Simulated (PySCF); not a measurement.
Gas-phase reaction: 2 H₂S + C₄H₆ (butadiene) ⇌ 2 CH₃SH + C₂H₂ (acetylene)

Energies from PySCF, thermal terms from the rigid-rotor harmonic-oscillator model, ideal gas at 1 bar. † marks an energy on the PBE0/def2-TZVP geometry and frequencies; other levels use their own. CCSD(T) freezes the core. All species are closed-shell singlets. CCSD(T) isn't extrapolated to the basis-set limit; its ΔH°(298 K) is 138.5 kJ in def2-SVP and 117.1 kJ in def2-TZVPP. The harmonic model lacks anharmonicity and excited electronic states, which grow with temperature; levels with a mode under 35 cm⁻¹ are left out. Internal rotation in C₄H₆ (butadiene), CH₃SH is treated as a harmonic vibration of one conformer, which makes the entropy rough.

ΔH° and ΔS° at 298 K: CCSD(T)/def2-SVP† 138 kJ, 19 J/K; CCSD(T)/def2-TZVPP† 117 kJ, 19 J/K; PBE/def2-SVP 142 kJ, 18 J/K.

**Question.** With the heat capacities included, give log10 K (1 bar) at 500, 600, 1200, 1600, 1800 K from CCSD(T)/def2-SVP†, CCSD(T)/def2-TZVPP†, PBE/def2-SVP.

**Answer.** 
```csv
T (K),CCSD(T)/def2-SVP†,CCSD(T)/def2-TZVPP†,PBE/def2-SVP
500,-13.5,-11.2,-13.9
600,-11.1,-9.2,-11.4
1200,-4.9,-4.0,-5.1
1600,-3.4,-2.7,-3.6
1800,-2.9,-2.3,-3.0
```
